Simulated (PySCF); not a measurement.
Gas-phase reaction: 2 AlH(CH₃)₂ → 2 AlH₃ + C₄H₈ (trans-2-butene)

Computed with PySCF and rigid-rotor harmonic-oscillator thermochemistry at 1 bar. † marks an energy on the PBE0/def2-TZVP geometry and frequencies; other levels use their own. CCSD(T) freezes the core. 6-31G* has spherical d functions here. All species are closed-shell singlets. B3LYP is the form with VWN-RPA correlation. Methyl groups turn as free rotors in AlH(CH₃)₂. AlH(CH₃)₂, AlH₃: computed as isolated molecules; such fragments, hydroxides, amides, oligomers or adducts are transient or little studied in the gas. CCSD(T) isn't extrapolated to the basis-set limit. The harmonic model lacks anharmonicity and excited electronic states, which grow with temperature; levels with a mode under 35 cm⁻¹ are left out. Internal rotation in C₄H₈ (trans-2-butene) is treated as a harmonic vibration of one conformer, which makes the entropy rough.

ΔH° and ΔS° at 298 K: B3LYP/6-31G* 206 kJ, 86 J/K; B3LYP/def2-TZVP† 224 kJ, 85 J/K; BLYP/def2-TZVP† 215 kJ, 85 J/K; CCSD(T)/def2-SVP† 196 kJ, 85 J/K.

**Question.** With the heat capacities included, give log10 K (1 bar) at 600, 1200, 1600, 2000, 2500 K from B3LYP/6-31G*, B3LYP/def2-TZVP†, BLYP/def2-TZVP†, CCSD(T)/def2-SVP†.

**Answer.** 
```json
[
 {"T (K)": "600", "B3LYP/6-31G*": "-13.5", "B3LYP/def2-TZVP†": "-15.1", "BLYP/def2-TZVP†": "-14.3", "CCSD(T)/def2-SVP†": "-12.6"},
 {"T (K)": "1200", "B3LYP/6-31G*": "-4.5", "B3LYP/def2-TZVP†": "-5.4", "BLYP/def2-TZVP†": "-5.0", "CCSD(T)/def2-SVP†": "-4.1"},
 {"T (K)": "1600", "B3LYP/6-31G*": "-2.1", "B3LYP/def2-TZVP†": "-2.9", "BLYP/def2-TZVP†": "-2.6", "CCSD(T)/def2-SVP†": "-2.0"},
 {"T (K)": "2000", "B3LYP/6-31G*": "-0.8", "B3LYP/def2-TZVP†": "-1.4", "BLYP/def2-TZVP†": "-1.1", "CCSD(T)/def2-SVP†": "-0.6"},
 {"T (K)": "2500", "B3LYP/6-31G*": "0.4", "B3LYP/def2-TZVP†": "-0.2", "BLYP/def2-TZVP†": "0.0", "CCSD(T)/def2-SVP†": "0.4"}
]
```
